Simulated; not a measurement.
Isomers of C4H8O, B3LYP-D3(BJ)/def2-TZVP minima from an xTB search, which can miss the lowest.
Isomer 1, SMILES CCC(C)=O (charge 0, multiplicity 1, Z-matrix in Å and degrees):
```
C
H 1 1.0957
H 1 1.0963 2 104.93
C 1 1.5180 2 107.80 3 -113.98
O 4 1.2091 1 122.05 2 -128.07
C 4 1.5131 5 121.69 1 -179.71
H 6 1.0875 4 110.05 5 -7.57
H 6 1.0923 7 110.07 4 122.50
H 6 1.0934 7 109.28 8 117.16
C 1 1.5206 2 111.37 3 120.26
H 10 1.0896 1 110.89 2 -178.88
H 10 1.0901 11 107.25 1 121.27
H 10 1.0907 11 108.54 12 116.98
```
Isomer 2, SMILES CC(C)C=O (charge 0, multiplicity 1):
```xyz
13

C     -1.3070    -0.4429    -0.2583
C      0.0759     0.2078    -0.3788
C      1.1859    -0.7480     0.0737
C      0.1152     1.4541     0.4711
O      0.3054     2.5705     0.0660
H     -1.3443    -1.3604    -0.8475
H     -1.5274    -0.7051     0.7797
H     -2.0938     0.2232    -0.6152
H      0.2513     0.5179    -1.4110
H      2.1727    -0.2988    -0.0467
H      1.0623    -1.0224     1.1244
H      1.1556    -1.6661    -0.5150
H     -0.0517     1.2702     1.5577
```

Correlated levels freeze the cores. MP2 and its Hartree–Fock in cc-pVQZ, cc-pVTZ are density fitted.

Codes used: unnamed code (Gaussian orbitals). Values without a source in brackets are computed.

The energy of isomer 2 above isomer 1 is E(isomer 2) − E(isomer 1). Total energies (hartree):

```json
[
 {"level": "HF/cc-pVTZ", "isomer 2": "-231.0703264", "isomer 1": "-231.0823564"},
 {"level": "MP2/cc-pVTZ", "isomer 2": "-231.9874624", "isomer 1": "-231.9972662"},
 {"level": "HF/cc-pVQZ", "isomer 2": "-231.0865007", "isomer 1": "-231.0983135"},
 {"level": "MP2/cc-pVQZ", "isomer 2": "-232.0640145", "isomer 1": "-232.0738423"},
 {"level": "MP2/cc-pVDZ", "isomer 2": "-231.7480818", "isomer 1": "-231.7582302"},
 {"level": "CCSD(T)/cc-pVDZ", "isomer 2": "-231.8259675", "isomer 1": "-231.8363369"}
]
```

Q: Work out the energy of isomer 2 above isomer 1 at the basis-set limit: extrapolate the MP2 correlation part as X⁻³, take Hartree–Fock from the larger set, and add the CCSD(T) − MP2 difference of cc-pVDZ.

A: 
1. Differences (1 hartree = 627.509 kcal/mol): HF/cc-pVTZ 7.549; MP2/cc-pVTZ 6.152; HF/cc-pVQZ 7.413; MP2/cc-pVQZ 6.167; MP2/cc-pVDZ 6.368; CCSD(T)/cc-pVDZ 6.507.
2. Correlation parts, MP2 less HF: -1.397 in cc-pVTZ (X = 3), -1.246 in cc-pVQZ (X = 4).
3. Limit (4³·(-1.246) − 3³·(-1.397))/(4³ − 3³) = -1.135; with HF/cc-pVQZ it gives 6.278.
4. CCSD(T) less MP2 in cc-pVDZ: 0.139.
Result: 6.42 kcal/mol, against 6.15 at MP2/cc-pVTZ. It is an estimate of this method's limit, not of the exact value.

The program is an electronic-structure code.
